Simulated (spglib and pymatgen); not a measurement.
Film: NdAlO3, R-3c, hexagonal axes (No. 167), a = b = 5.3310 Å, c = 12.8897 Å, α = β = 90.00°, γ = 120.00°.

Substrate: ZnO, P6₃mc (No. 186), a = b = 3.2373 Å, c = 5.2221 Å, α = β = 90.00°, γ = 120.00°; face (001).

Task: Find a small coincidence cell for low-index faces of NdAlO3 on ZnO (001), and its misfit.

Result: One answer among several that fit: lattice matching after Zur and McGill, cells up to 250 Å², about 3 % in length and 1 % in angle, strain as put on the film; geometry alone, chemistry at the interface ignored.

```csv
film face,film meshes,substrate meshes,area (Å²),side 1 (Å),side 2 (Å),angle (°),strain 1 (%),strain 2 (%)
(001),7,19,172.5,14.11,14.11,60.0,+0.0,+0.0
(100),none,–,–,–,–,–,–,–
(110),none,–,–,–,–,–,–,–
(012),none,–,–,–,–,–,–,–
```

ZnO: The structure is the DFT-relaxed one (GGA, GGA+U or r2SCAN) of Materials Project entry mp-2133.

Structure: Materials Project mp-5899, relaxed with DFT. Worked out with spglib and pymatgen to 0.01 Å.
